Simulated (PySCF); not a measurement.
Gas-phase reaction: B2O + 3 O + 2 HF + H2 = 2 BF(OH)2

Energies from PySCF, thermal terms from the rigid-rotor harmonic-oscillator model, ideal gas at 1 bar. S°(298 K) at PBE0/def2-TZVP differs from the NASA 1993 table for B2O (+19 J/mol/K); whether the harmonic model or the table's entry is off was not settled. † marks an energy on the PBE0/def2-TZVP geometry and frequencies; other levels use their own. CCSD(T) freezes the core. 6-31G* has spherical d functions here. Open shells (unrestricted): O (multiplicity 3, electronic degeneracy 9); the rest are closed-shell singlets. Spin-orbit splitting is ignored; it lowers the true energy and changes the entropy of O. B3LYP is the form with VWN-RPA correlation. BF(OH)2: computed as isolated molecules; such fragments, hydroxides, amides, oligomers or adducts are transient or little studied in the gas. CCSD(T) isn't extrapolated to the basis-set limit; its ΔH°(298 K) is -2382.9 kJ in def2-SVP and -2404.5 kJ in def2-TZVPP. The harmonic model lacks anharmonicity and excited electronic states, which grow with temperature; levels with a mode under 35 cm⁻¹ are left out. Strong static correlation: B2O. Internal rotation in BF(OH)2 is treated as a harmonic vibration of one conformer, which makes the entropy rough. Soft modes under 120 cm⁻¹ make the harmonic entropy rough for B2O.

| level | ΔE electronic, kJ | ΔH°(298 K), kJ | ΔS°(298 K), J/K | ΔG°(1000 K), kJ |
|---|---|---|---|---|
| B3LYP/6-31G* | -2567 | -2496 | -646 | -1831 |
| CCSD(T)/def2-SVP† | -2454 | -2383 | -658 | -1706 |
| HF/6-31G* | -1897 | -1818 | -649 | -1149 |
| M06-2X/def2-TZVP† | -2593 | -2521 | -658 | -1844 |
| PBE0/def2-QZVP† | -2572 | -2501 | -658 | -1824 |
| PBE0/def2-TZVP | -2572 | -2500 | -658 | -1823 |
| r2SCAN/def2-TZVP† | -2608 | -2537 | -658 | -1860 |
| ωB97X-V/def2-TZVP† | -2561 | -2489 | -658 | -1812 |
ΔH° is lowest at r2SCAN/def2-TZVP† and highest at HF/6-31G*. No reference value is set beside these.
